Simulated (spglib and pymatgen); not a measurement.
## CeBeAl₃ in I4mm

Space group I4mm (No. 107); a = b = 4.1529 Å, c = 10.6436 Å, α = β = γ = 90.00°

```json
[
 {"atom": "Ce", "site": "2a", "symmetry": "4mm", "x": "0.0000", "y": "0.0000", "z": "0.9981"},
 {"atom": "Be", "site": "2a", "symmetry": "4mm", "x": "0.0000", "y": "0.0000", "z": "0.3811"},
 {"atom": "Al", "site": "4b", "symmetry": "2mm.", "x": "0.0000", "y": "0.5000", "z": "0.2599"},
 {"atom": "Al", "site": "2a", "symmetry": "4mm", "x": "0.0000", "y": "0.0000", "z": "0.6010"}
]
```

How many optical modes are there at Γ, of which symmetry, and which show in IR and Raman spectra?

Point group 4mm, 5 atoms in the primitive cell, 15 modes. Γ = 4A1 + B1 + 5E. Acoustic: A1 + E. IR active: 3A1 + 4E. Raman active: 3A1 + B1 + 4E. Silent: none. (Labels as in phonopy's character tables, standard setting.)

The structure is the DFT-relaxed one (GGA, GGA+U or r2SCAN) of Materials Project entry mp-1226619. (spglib and pymatgen; tolerance 0.01 Å.)
